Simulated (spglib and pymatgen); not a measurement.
Consider the following.

```yaml
crystal:
  lattice:
    - [4.32938, 2.49957, 7.10519]
    - [-4.32938, 2.49957, 7.10519]
    - [0.00000, -4.99913, 7.10519]
  atoms:
    - { symbol: Li, position: [0.00000, 0.00000, 0.00000] }
    - { symbol: Li, position: [0.50000, 0.50000, 0.50000] }
    - { symbol: Sn, position: [0.14197, 0.14197, 0.14197] }
    - { symbol: Sn, position: [0.85803, 0.85803, 0.85803] }
    - { symbol: Sn, position: [0.35803, 0.35803, 0.35803] }
    - { symbol: Sn, position: [0.64197, 0.64197, 0.64197] }
    - { symbol: P, position: [0.95539, 0.25000, 0.54461] }
    - { symbol: P, position: [0.04461, 0.75000, 0.45539] }
    - { symbol: P, position: [0.54461, 0.95539, 0.25000] }
    - { symbol: P, position: [0.45539, 0.04461, 0.75000] }
    - { symbol: P, position: [0.25000, 0.54461, 0.95539] }
    - { symbol: P, position: [0.75000, 0.45539, 0.04461] }
    - { symbol: O, position: [0.11204, 0.30834, 0.50705] }
    - { symbol: O, position: [0.88796, 0.69166, 0.49295] }
    - { symbol: O, position: [0.50705, 0.11204, 0.30834] }
    - { symbol: O, position: [0.49295, 0.88796, 0.69166] }
    - { symbol: O, position: [0.30834, 0.50705, 0.11204] }
    - { symbol: O, position: [0.69166, 0.49295, 0.88796] }
    - { symbol: O, position: [0.99295, 0.19166, 0.38796] }
    - { symbol: O, position: [0.00705, 0.80834, 0.61204] }
    - { symbol: O, position: [0.19166, 0.38796, 0.99295] }
    - { symbol: O, position: [0.80834, 0.61204, 0.00705] }
    - { symbol: O, position: [0.38796, 0.99295, 0.19166] }
    - { symbol: O, position: [0.61204, 0.00705, 0.80834] }
    - { symbol: O, position: [0.55971, 0.76528, 0.41203] }
    - { symbol: O, position: [0.44029, 0.23472, 0.58797] }
    - { symbol: O, position: [0.41203, 0.55971, 0.76528] }
    - { symbol: O, position: [0.58797, 0.44029, 0.23472] }
    - { symbol: O, position: [0.76528, 0.41203, 0.55971] }
    - { symbol: O, position: [0.23472, 0.58797, 0.44029] }
    - { symbol: O, position: [0.08797, 0.73472, 0.94029] }
    - { symbol: O, position: [0.91203, 0.26528, 0.05971] }
    - { symbol: O, position: [0.73472, 0.94029, 0.08797] }
    - { symbol: O, position: [0.26528, 0.05971, 0.91203] }
    - { symbol: O, position: [0.94029, 0.08797, 0.73472] }
    - { symbol: O, position: [0.05971, 0.91203, 0.26528] }
```

Q: What is the symmetry of this crystal? Give space group, standard cell and sites.

A: Trigonal, point group -3m, Pearson symbol hR36; the primitive cell holds 36 atoms. Sites, in one of the equivalent choices of origin:

Space group R-3c, hexagonal axes (No. 167); a = 8.659 Å, b = 8.659 Å, c = 21.316 Å, α = 90.00°, β = 90.00°, γ = 120.00°

| atom | site | symmetry | x | y | z |
|---|---|---|---|---|---|
| Li | 6b | -3. | 0.0000 | 0.0000 | 0.0000 |
| Sn | 12c | 3. | 0.0000 | 0.0000 | 0.1420 |
| P | 18e | .2 | 0.2946 | 0.2946 | 0.2500 |
| O | 36f | 1 | 0.1971 | 0.1979 | 0.1909 |
| O | 36f | 1 | 0.1863 | 0.0193 | 0.0790 |

Structure: Materials Project mp-562473, relaxed with DFT. Analysis: spglib and pymatgen, 0.01 Å.
